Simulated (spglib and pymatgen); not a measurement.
Simulated powder pattern, Fe Kα, λ = 1.93735 Å (kinematic, ideal powder, no thermal factors, no anomalous dispersion; the 14 strongest lines at most, above 1 %, up to 2θ = 90°):

```tsv
2θ (°)	I/Imax (%)
20.15	9.0
26.58	21
30.57	20
36.89	9.6
40.95	100
43.78	38
48.64	16
54.75	11
58.55	11
63.64	9.3
71.92	11
72.60	15
78.51	17
83.99	9.1
```

Q: Pick the candidate that matches the pattern.
(A) CaSe, Fm-3m (No. 225), a = b = c = 5.9405 Å, α = β = γ = 90.00°
(B) InBi, F-43m (No. 216), a = b = c = 6.7671 Å, α = β = γ = 90.00°
(C) CaIn, I4/mmm (No. 139), a = b = 7.3483 Å, c = 8.4263 Å, α = β = γ = 90.00°
(D) InBi, P4/nmm, origin choice 1 (No. 129), a = b = 4.9108 Å, c = 5.2223 Å, α = β = γ = 90.00°

A: C, CaIn, I4/mmm (No. 139), a = b = 7.3483 Å, c = 8.4263 Å, α = β = γ = 90.00°

Other candidates: InBi, DFT-relaxed, Materials Project mp-1001833; CaSe, DFT-relaxed, Materials Project mp-1415; InBi, DFT-relaxed, Materials Project mp-23313.

Coordinates from mp-21187 of the Materials Project (computed, not measured). Worked out with spglib and pymatgen to 0.01 Å.
